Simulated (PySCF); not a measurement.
Gas-phase reaction: 2 Si2H5 + 2 C4H8 (isobutene) + 3 H2 → 4 ethylsilane

Method: PySCF energies plus ideal-gas RRHO corrections (1 bar). † marks an energy on the PBE0/def2-TZVP geometry and frequencies; other levels use their own. 6-31G* has spherical d functions here. Open shells (unrestricted): Si2H5 (multiplicity 2); the rest are closed-shell singlets. B3LYP is the form with VWN-RPA correlation. Si2H5: computed as isolated molecules; such fragments, hydroxides, amides, oligomers or adducts are transient or little studied in the gas. The harmonic model lacks anharmonicity and excited electronic states, which grow with temperature; levels with a mode under 35 cm⁻¹ are left out. Internal rotation in Si2H5, C4H8 (isobutene), ethylsilane is treated as a harmonic vibration of one conformer, which makes the entropy rough.

| level | ΔE electronic, kJ | ΔH°(298 K), kJ | ΔS°(298 K), J/K | ΔG°(1000 K), kJ |
|---|---|---|---|---|
| B3LYP/6-31G* | -604 | -535 | -362 | -152 |
| B3LYP/def2-TZVP† | -599 | -531 | -362 | -147 |
| BLYP/def2-TZVP† | -551 | -483 | -362 | -100 |
| HF/6-31G* | -601 | -528 | -361 | -144 |
| r2SCAN/def2-TZVP† | -604 | -536 | -362 | -152 |
| LDA/def2-TZVP† | -687 | -619 | -362 | -236 |
ΔH° is lowest at LDA/def2-TZVP† and highest at BLYP/def2-TZVP†. No reference value is set beside these.
